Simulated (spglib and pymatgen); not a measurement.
Simulated powder pattern, Co Kα, λ = 1.79026 Å (kinematic, ideal powder, no thermal factors, no anomalous dispersion; the 14 strongest lines at most, above 1 %, up to 2θ = 90°):

```json
[
 {"2θ (°)": "25.98", "I/Imax (%)": "14"},
 {"2θ (°)": "27.24", "I/Imax (%)": "45"},
 {"2θ (°)": "27.36", "I/Imax (%)": "16"},
 {"2θ (°)": "29.47", "I/Imax (%)": "37"},
 {"2θ (°)": "30.02", "I/Imax (%)": "100"},
 {"2θ (°)": "31.50", "I/Imax (%)": "16"},
 {"2θ (°)": "32.49", "I/Imax (%)": "36"},
 {"2θ (°)": "33.62", "I/Imax (%)": "42"},
 {"2θ (°)": "35.49", "I/Imax (%)": "21"},
 {"2θ (°)": "40.03", "I/Imax (%)": "15"},
 {"2θ (°)": "40.62", "I/Imax (%)": "31"},
 {"2θ (°)": "41.91", "I/Imax (%)": "16"},
 {"2θ (°)": "47.43", "I/Imax (%)": "38"},
 {"2θ (°)": "49.33", "I/Imax (%)": "13"}
]
```

Question: To which candidate does the pattern belong?
A. Ba2PIO4, P2₁/c (No. 14), a = 9.4857 Å, b = 9.3099 Å, c = 8.9212 Å, α = γ = 90.00°, β = 111.73°
B. Ag4PIO4, P2₁/m (No. 11), a = 9.3163 Å, b = 6.9283 Å, c = 11.3148 Å, α = γ = 90.00°, β = 108.52°
C. BaZr4(PO4)6, R-3, hexagonal axes (No. 148), a = b = 8.8532 Å, c = 24.1480 Å, α = β = 90.00°, γ = 120.00°
D. PPb2IO4, P2₁/c (No. 14), a = 9.1428 Å, b = 8.7917 Å, c = 8.6119 Å, α = γ = 90.00°, β = 111.40°

Answer: A, Ba2PIO4, P2₁/c (No. 14), a = 9.4857 Å, b = 9.3099 Å, c = 8.9212 Å, α = γ = 90.00°, β = 111.73°

Other candidates: PPb2IO4, DFT-relaxed, Materials Project mp-1200124; BaZr4(PO4)6, DFT-relaxed, Materials Project mp-560308; Ag4PIO4, DFT-relaxed, Materials Project mp-553924.

Coordinates from mp-1205080 of the Materials Project (computed, not measured). (spglib and pymatgen; tolerance 0.01 Å.)
